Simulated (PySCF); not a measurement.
Gas-phase reaction: 2 Al₂H₆ + 3 C₄H₈ (isobutene) ⇌ 4 Al(CH₃)₃

Energies from PySCF, thermal terms from the rigid-rotor harmonic-oscillator model, ideal gas at 1 bar. † marks an energy on the PBE0/def2-TZVP geometry and frequencies; other levels use their own. MP2 freezes the core. 6-31G* has spherical d functions here. All species are closed-shell singlets. B3LYP is the form with VWN-RPA correlation. Al₂H₆: computed as isolated molecules; such fragments, hydroxides, amides, oligomers or adducts are transient or little studied in the gas. MP2 isn't extrapolated to the basis-set limit.

HF/def2-TZVP† gives ΔH°(298 K) = -329 kJ.

What do PBE/def2-TZVP†, MP2/def2-TZVPP†, B3LYP/6-31G* give?

PBE/def2-TZVP†: -422 kJ; MP2/def2-TZVPP†: -447 kJ; B3LYP/6-31G*: -359 kJ. For scale, ΔH°(298 K) is -329 kJ at this level, -437 kJ at ωB97M-V/def2-TZVP†, and runs from -482 to -287 kJ over the 18 levels computed.
